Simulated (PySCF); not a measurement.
Gas-phase reaction: 2 H₂Te + CO₂ + 2 CO = 2 TeO₂ + C₃H₄ (allene)

Energies from PySCF, thermal terms from the rigid-rotor harmonic-oscillator model, ideal gas at 1 bar. † marks an energy on the PBE0/def2-TZVP geometry and frequencies. MP2 freezes the core. All species are closed-shell singlets. B3LYP is the form with VWN-RPA correlation. Te: scalar-relativistic def2 core potential, no spin-orbit coupling. MP2 isn't extrapolated to the basis-set limit; its ΔH°(298 K) is 735.7 kJ in def2-SVP and 482.6 kJ in def2-TZVPP. The harmonic model lacks anharmonicity and excited electronic states, which grow with temperature; levels with a mode under 35 cm⁻¹ are left out.

```csv
level,"ΔE electronic, kJ","ΔH°(298 K), kJ","ΔS°(298 K), J/K","ΔG°(2000 K), kJ"
B3LYP/def2-TZVP†,495,533,-279,1087
BLYP/def2-TZVP†,406,444,-279,997
HF/def2-TZVP†,909,946,-279,1500
MP2/def2-SVP†,698,736,-279,1290
r2SCAN/def2-TZVP†,420,458,-279,1012
LDA/def2-TZVP†,313,351,-279,905
ωB97X-V/def2-TZVP†,547,585,-279,1139
```
ΔH° is lowest at LDA/def2-TZVP† and highest at HF/def2-TZVP†. No reference value is set beside these.
